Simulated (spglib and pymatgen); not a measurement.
# Sr(TbSe$_{2}$)$_{2}$ in Pnma

Space group Pnma (No. 62); a = 12.6060 Å, b = 4.1581 Å, c = 14.9966 Å, α = β = γ = 90.00°

| atom | site | symmetry | x | y | z |
|---|---|---|---|---|---|
| Sr | 4c | .m. | 0.2415 | 0.2500 | 0.3357 |
| Tb | 4c | .m. | 0.0651 | 0.2500 | 0.1105 |
| Tb | 4c | .m. | 0.0820 | 0.2500 | 0.5987 |
| Se | 4c | .m. | 0.2065 | 0.7500 | 0.1740 |
| Se | 4c | .m. | 0.1309 | 0.7500 | 0.4707 |
| Se | 4c | .m. | 0.4748 | 0.2500 | 0.2156 |
| Se | 4c | .m. | 0.0885 | 0.2500 | 0.9216 |

Generate every atomic position in the conventional cell.

28 atoms, in fractional coordinates:

| atom | x | y | z |
|---|---|---|---|
| Sr | 0.2415 | 0.2500 | 0.3357 |
| Sr | 0.2585 | 0.7500 | 0.8357 |
| Sr | 0.7415 | 0.2500 | 0.1643 |
| Sr | 0.7585 | 0.7500 | 0.6643 |
| Tb | 0.0651 | 0.2500 | 0.1105 |
| Tb | 0.4349 | 0.7500 | 0.6105 |
| Tb | 0.5651 | 0.2500 | 0.3895 |
| Tb | 0.9349 | 0.7500 | 0.8895 |
| Tb | 0.0820 | 0.2500 | 0.5987 |
| Tb | 0.4180 | 0.7500 | 0.0987 |
| Tb | 0.5820 | 0.2500 | 0.9013 |
| Tb | 0.9180 | 0.7500 | 0.4013 |
| Se | 0.2065 | 0.7500 | 0.1740 |
| Se | 0.2935 | 0.2500 | 0.6740 |
| Se | 0.7065 | 0.7500 | 0.3260 |
| Se | 0.7935 | 0.2500 | 0.8260 |
| Se | 0.1309 | 0.7500 | 0.4707 |
| Se | 0.3691 | 0.2500 | 0.9707 |
| Se | 0.6309 | 0.7500 | 0.0293 |
| Se | 0.8691 | 0.2500 | 0.5293 |
| Se | 0.0252 | 0.7500 | 0.7156 |
| Se | 0.4748 | 0.2500 | 0.2156 |
| Se | 0.5252 | 0.7500 | 0.7844 |
| Se | 0.9748 | 0.2500 | 0.2844 |
| Se | 0.0885 | 0.2500 | 0.9216 |
| Se | 0.4115 | 0.7500 | 0.4216 |
| Se | 0.5885 | 0.2500 | 0.5784 |
| Se | 0.9115 | 0.7500 | 0.0784 |

Structure: Materials Project mp-1193917, relaxed with DFT. Worked out with spglib and pymatgen to 0.01 Å.
